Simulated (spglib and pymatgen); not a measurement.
# Sm2Co12P7 in P-6

Space group P-6 (No. 174); a = b = 9.0744 Å, c = 3.6233 Å, α = β = 90.00°, γ = 120.00°

```tsv
atom	site	symmetry	x	y	z
Sm	1b	-6..	0.0000	0.0000	0.5000
Sm	1e	-6..	0.6667	0.3333	0.0000
Co	3j	m..	0.2748	0.0408	0.0000
Co	3k	m..	0.3846	0.2849	0.5000
Co	3j	m..	0.0624	0.5473	0.0000
Co	3k	m..	0.2039	0.4345	0.5000
P	3k	m..	0.4410	0.0658	0.5000
P	1c	-6..	0.3333	0.6667	0.0000
P	3j	m..	0.2239	0.2634	0.0000
```

Q: List all atoms of the conventional cell.

A: 21 atoms, in fractional coordinates:

| atom | x | y | z |
|---|---|---|---|
| Sm | 0.0000 | 0.0000 | 0.5000 |
| Sm | 0.6667 | 0.3333 | 0.0000 |
| Co | 0.2748 | 0.0408 | 0.0000 |
| Co | 0.7660 | 0.7252 | 0.0000 |
| Co | 0.9592 | 0.2340 | 0.0000 |
| Co | 0.3846 | 0.2849 | 0.5000 |
| Co | 0.7151 | 0.0997 | 0.5000 |
| Co | 0.9003 | 0.6154 | 0.5000 |
| Co | 0.0624 | 0.5473 | 0.0000 |
| Co | 0.4527 | 0.5151 | 0.0000 |
| Co | 0.4849 | 0.9376 | 0.0000 |
| Co | 0.2039 | 0.4345 | 0.5000 |
| Co | 0.2306 | 0.7961 | 0.5000 |
| Co | 0.5655 | 0.7694 | 0.5000 |
| P | 0.4410 | 0.0658 | 0.5000 |
| P | 0.6248 | 0.5590 | 0.5000 |
| P | 0.9342 | 0.3752 | 0.5000 |
| P | 0.3333 | 0.6667 | 0.0000 |
| P | 0.0395 | 0.7761 | 0.0000 |
| P | 0.2239 | 0.2634 | 0.0000 |
| P | 0.7366 | 0.9605 | 0.0000 |

Coordinates from mp-1005690 of the Materials Project (computed, not measured). Analysis: spglib and pymatgen, 0.01 Å.
